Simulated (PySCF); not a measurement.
Gas-phase reaction: Hg + 2 FO ⇌ HgF2 + O2

Computed with PySCF and rigid-rotor harmonic-oscillator thermochemistry at 1 bar. † marks an energy on the PBE0/def2-TZVP geometry and frequencies; other levels use their own. MP2 and CCSD(T) freeze the core. Open shells (unrestricted): FO (multiplicity 2, electronic degeneracy 4), O2 (multiplicity 3); the rest are closed-shell singlets. Spin-orbit splitting is ignored; it lowers the true energy and changes the entropy of FO. B3LYP is the form with VWN-RPA correlation. Hg: scalar-relativistic def2 core potential, no spin-orbit coupling. MP2 isn't extrapolated to the basis-set limit; its ΔH°(298 K) is -577.6 kJ in def2-SVP and -615.7 kJ in def2-TZVPP. CCSD(T) isn't extrapolated to the basis-set limit; its ΔH°(298 K) is -528.7 kJ in def2-SVP and -559.5 kJ in def2-TZVPP. The harmonic model lacks anharmonicity and excited electronic states, which grow with temperature; levels with a mode under 35 cm⁻¹ are left out.

```csv
level,"ΔE electronic, kJ","ΔH°(298 K), kJ","ΔS°(298 K), J/K","ΔG°(1200 K), kJ"
B3LYP/def2-TZVP†,-553,-550,-139,-385
CCSD(T)/def2-TZVPP†,-563,-560,-139,-395
HF/def2-TZVP†,-502,-499,-139,-334
MP2/def2-TZVPP†,-619,-616,-139,-451
PBE/def2-SVP,-549,-545,-139,-381
PBE/def2-TZVP†,-563,-560,-139,-395
PBE0/def2-QZVP†,-585,-582,-139,-417
PBE0/def2-SVP†,-556,-552,-139,-388
PBE0/def2-TZVP,-571,-568,-139,-403
ωB97M-V/def2-TZVP†,-591,-587,-139,-423
ωB97X-V/def2-TZVP†,-598,-595,-139,-430
```
ΔH° is lowest at MP2/def2-TZVPP† and highest at HF/def2-TZVP†. No reference value is set beside these.
